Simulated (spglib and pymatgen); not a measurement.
The cell below is in an arbitrary setting: basis, origin, orientation and order of atoms are not standard.

```xyz
28
Lattice="-11.3918 0.3871 -8.5584 -8.8622 -7.3263 3.0530 -12.6492 -0.4636 -2.8605" Properties=species:S:1:pos:R:3 pbc="T T T"
K    -16.3073    -3.0674    -4.4509
K    -23.9917    -4.4570    -6.3540
K    -11.1621    -0.2554    -5.9469
K    -18.8464    -1.6451    -7.8500
O    -10.9712    -7.0582     2.2332
O    -13.2017    -2.0896    -5.1044
O    -18.4976    -4.7220    -3.6148
O    -17.8521    -4.2853    -6.5399
O     -4.6525     0.0364    -2.9005
O    -27.0607    -5.5175    -7.1896
O    -21.9521    -2.6229    -7.1965
O    -13.8135    -2.5036    -2.3315
O     -7.0386    -1.3689    -2.1520
O    -11.7737    -4.6697    -0.6384
O    -16.9553    -6.5213    -2.0583
O    -16.6562     0.0096    -8.6860
O     -9.9484    -2.5960    -1.4109
O     -9.0037    -4.9041    -0.0622
O    -11.9882    -0.4299    -3.1040
O    -16.7233    -3.7307    -1.5905
Pb   -15.2227    -0.1750    -6.8309
Pb   -19.9310    -4.5374    -5.4700
Pb   -14.4618    -4.4608    -1.2004
Pb    -9.3001    -0.6388    -2.5420
V    -17.8272    -5.0525    -2.0314
V    -14.7969    -7.3734     1.3420
V    -13.4659    -1.3063    -3.5609
V    -10.2961    -3.7933    -0.1815
```

Problem. Find the space group, the conventional cell and the occupied Wyckoff positions.

Solution. Orthorhombic, point group mmm, Pearson symbol oP28; the primitive cell holds 28 atoms. Sites, in one of the equivalent choices of origin:

Space group Pnma (No. 62); a = 7.851 Å, b = 5.897 Å, c = 10.333 Å, α = 90.00°, β = 90.00°, γ = 90.00°

| atom | site | symmetry | x | y | z |
|---|---|---|---|---|---|
| K | 4c | .m. | 0.1792 | 0.2500 | 0.0894 |
| V | 4c | .m. | 0.2431 | 0.2500 | 0.4207 |
| Pb | 4c | .m. | 0.0225 | 0.2500 | 0.7169 |
| O | 4c | .m. | 0.0286 | 0.2500 | 0.3930 |
| O | 4c | .m. | 0.2199 | 0.7500 | 0.0904 |
| O | 8d | 1 | 0.3357 | 0.0067 | 0.3537 |

Structure: Materials Project mp-541508, relaxed with DFT. (spglib and pymatgen; tolerance 0.01 Å.)
